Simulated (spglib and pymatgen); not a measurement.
Space group Ibam (No. 72); a = 10.2656 Å, b = 12.0630 Å, c = 6.1212 Å, α = 90.00°, β = 90.00°, γ = 90.00°

| atom | site | symmetry | x | y | z |
|---|---|---|---|---|---|
| La | 8j | ..m | 0.2699 | 0.3684 | 0.0000 |
| Ge | 8g | .2. | 0.0000 | 0.2731 | 0.2500 |
| Ge | 4a | 222 | 0.0000 | 0.0000 | 0.2500 |
| Ge | 8j | ..m | 0.3435 | 0.1017 | 0.0000 |
| Ir | 8j | ..m | 0.1107 | 0.1406 | 0.0000 |
| Ir | 4b | 222 | 0.0000 | 0.5000 | 0.2500 |

Q: Generate every atomic position in the conventional cell.

A: 40 atoms, in fractional coordinates:

| atom | x | y | z |
|---|---|---|---|
| La | 0.2301 | 0.1316 | 0.5000 |
| La | 0.2301 | 0.8684 | 0.0000 |
| La | 0.2699 | 0.3684 | 0.0000 |
| La | 0.2699 | 0.6316 | 0.5000 |
| La | 0.7301 | 0.3684 | 0.5000 |
| La | 0.7301 | 0.6316 | 0.0000 |
| La | 0.7699 | 0.1316 | 0.0000 |
| La | 0.7699 | 0.8684 | 0.5000 |
| Ge | 0.0000 | 0.2731 | 0.2500 |
| Ge | 0.0000 | 0.2731 | 0.7500 |
| Ge | 0.0000 | 0.7269 | 0.2500 |
| Ge | 0.0000 | 0.7269 | 0.7500 |
| Ge | 0.5000 | 0.2269 | 0.2500 |
| Ge | 0.5000 | 0.2269 | 0.7500 |
| Ge | 0.5000 | 0.7731 | 0.2500 |
| Ge | 0.5000 | 0.7731 | 0.7500 |
| Ge | 0.0000 | 0.0000 | 0.2500 |
| Ge | 0.0000 | 0.0000 | 0.7500 |
| Ge | 0.5000 | 0.5000 | 0.2500 |
| Ge | 0.5000 | 0.5000 | 0.7500 |
| Ge | 0.1565 | 0.3983 | 0.5000 |
| Ge | 0.1565 | 0.6017 | 0.0000 |
| Ge | 0.3435 | 0.1017 | 0.0000 |
| Ge | 0.3435 | 0.8983 | 0.5000 |
| Ge | 0.6565 | 0.1017 | 0.5000 |
| Ge | 0.6565 | 0.8983 | 0.0000 |
| Ge | 0.8435 | 0.3983 | 0.0000 |
| Ge | 0.8435 | 0.6017 | 0.5000 |
| Ir | 0.1107 | 0.1406 | 0.0000 |
| Ir | 0.1107 | 0.8594 | 0.5000 |
| Ir | 0.3893 | 0.3594 | 0.5000 |
| Ir | 0.3893 | 0.6406 | 0.0000 |
| Ir | 0.6107 | 0.3594 | 0.0000 |
| Ir | 0.6107 | 0.6406 | 0.5000 |
| Ir | 0.8893 | 0.1406 | 0.5000 |
| Ir | 0.8893 | 0.8594 | 0.0000 |
| Ir | 0.0000 | 0.5000 | 0.2500 |
| Ir | 0.0000 | 0.5000 | 0.7500 |
| Ir | 0.5000 | 0.0000 | 0.2500 |
| Ir | 0.5000 | 0.0000 | 0.7500 |

The structure is the DFT-relaxed one (GGA, GGA+U or r2SCAN) of Materials Project entry mp-621659. Worked out with spglib and pymatgen to 0.01 Å.
